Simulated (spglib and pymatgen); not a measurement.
# NaLuCl₄: a form to analyse

This cell was written in a non-standard basis with a shifted origin.

```
CELL_PARAMETERS angstrom
     -6.20405     0.00000     6.52895
      6.20405    15.77700     0.00000
      6.20405    15.77700    -6.52895
ATOMIC_POSITIONS crystal
  Cl 0.54456 0.01236 0.01714
  Cl 0.06820 0.98872 0.54078
  Cl 0.30603 0.19124 0.10579
  Cl 0.70380 0.48872 0.67638
  Cl 0.06820 0.18264 0.84686
  Cl 0.54456 0.20628 0.32322
  Cl 0.18016 0.51236 0.15274
  Cl 0.84179 0.15548 0.64155
  Cl 0.94233 0.65548 0.24209
  Cl 0.84179 0.00376 0.29327
  Cl 0.94233 0.50376 0.89381
  Cl 0.18016 0.70628 0.45882
  Cl 0.40657 0.69124 0.70633
  Cl 0.30603 0.03952 0.75751
  Cl 0.70380 0.68264 0.98246
  Cl 0.40657 0.53952 0.35805
  Lu 0.05198 0.09750 0.17760
  Lu 0.19638 0.59750 0.82200
  Lu 0.05198 0.59750 0.17760
  Lu 0.19638 0.09750 0.82200
  Na 0.80525 0.59750 0.93087
  Na 0.80525 0.09750 0.93087
  Na 0.44311 0.59750 0.06873
  Na 0.44311 0.09750 0.06873
```

Task: Find the space group, the conventional cell and the occupied Wyckoff positions.

Result: Orthorhombic, point group mmm, Pearson symbol oP24; the primitive cell holds 24 atoms. Sites, in one of the equivalent choices of origin:

Space group Pbcn (No. 60); a = 6.204 Å, b = 15.777 Å, c = 6.529 Å, α = β = γ = 90.00°

| atom | site | symmetry | x | y | z |
|---|---|---|---|---|---|
| Na | 4c | .2. | 0.0000 | 0.6811 | 0.2500 |
| Lu | 4c | .2. | 0.0000 | 0.0722 | 0.7500 |
| Cl | 8d | 1 | 0.2618 | 0.3178 | 0.0970 |
| Cl | 8d | 1 | 0.2321 | 0.0503 | 0.0759 |

Structure: Materials Project mp-29001, relaxed with DFT. By spglib and pymatgen, symprec 0.01 Å.
